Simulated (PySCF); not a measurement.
Gas-phase reaction: 5 PO + H2O = 3 P + 2 HPO3

Method: PySCF energies (xtb for GFN2) plus ideal-gas RRHO corrections (1 bar). † marks an energy on the PBE0/def2-TZVP geometry and frequencies; other levels use their own. CCSD(T) freezes the core. 6-31G* has spherical d functions here. Open shells (unrestricted): PO (multiplicity 2, electronic degeneracy 4), P (multiplicity 4); the rest are closed-shell singlets. GFN2 has no spin-polarisation term. Spin-orbit splitting is ignored; it lowers the true energy and changes the entropy of PO. B3LYP is the form with VWN-RPA correlation. HPO3: computed as isolated molecules; such fragments, hydroxides, amides, oligomers or adducts are transient or little studied in the gas. CCSD(T) isn't extrapolated to the basis-set limit; its ΔH°(298 K) is -110.5 kJ in def2-SVP and -117.0 kJ in def2-TZVPP. The harmonic model lacks anharmonicity and excited electronic states, which grow with temperature; levels with a mode under 35 cm⁻¹ are left out. Internal rotation in HPO3 is treated as a harmonic vibration of one conformer, which makes the entropy rough.

ΔH° and ΔS° at 298 K: B3LYP/6-31G* -11 kJ, -258 J/K; CCSD(T)/def2-TZVPP† -117 kJ, -259 J/K; GFN2-xTB 396 kJ, -252 J/K.

**Question.** With the heat capacities included, give log10 K (1 bar) at 500, 1000, 1600, 1800, 2000 K from B3LYP/6-31G*, CCSD(T)/def2-TZVPP†, GFN2-xTB.

**Answer.** 
```
T (K)  B3LYP/6-31G*  CCSD(T)/def2-TZVPP†  GFN2-xTB
-----  ------------  -------------------  --------
500           -12.2                 -1.3     -54.4
1000          -12.4                 -7.0     -33.2
1600          -12.2                 -8.8     -24.9
1800          -12.1                 -9.1     -23.3
2000          -12.0                 -9.3     -22.1
```
